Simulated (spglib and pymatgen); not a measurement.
NiP: a form to analyse

An unreduced description of a crystal follows.

```
NiP
1.0
    0.00000     6.86208     0.00000
    0.00000     0.00000     6.00425
    4.84601     0.00000     0.00000
Ni P
8 8
Direct
  0.79602   0.33633   0.26731
  0.09188   0.83633   0.26731
  0.79602   0.45133   0.76731
  0.29602   0.45133   0.23793
  0.29602   0.33633   0.73793
  0.59188   0.95133   0.23793
  0.09188   0.95133   0.76731
  0.59188   0.83633   0.73793
  0.08232   0.58806   0.92574
  0.80558   0.08806   0.92574
  0.58232   0.19960   0.57950
  0.30558   0.69960   0.57950
  0.08232   0.19960   0.42574
  0.58232   0.58806   0.07950
  0.80558   0.69960   0.42574
  0.30558   0.08806   0.07950
```

### Question
Determine the space group and list the independent atoms.

### Answer
Orthorhombic, point group mmm, Pearson symbol oP16; the primitive cell holds 16 atoms. Sites, in one of the equivalent choices of origin:

Space group Pbca (No. 61); a = 4.846 Å, b = 6.862 Å, c = 6.004 Å, α = 90.00°, β = 90.00°, γ = 90.00°

```
atom  site  symmetry       x       y       z
----  ----  --------  ------  ------  ------
Ni      8c         1  0.4853  0.1021  0.1925
P       8c         1  0.3269  0.3884  0.0558
```

Coordinates from mp-27844 of the Materials Project (computed, not measured). By spglib and pymatgen, symprec 0.01 Å.
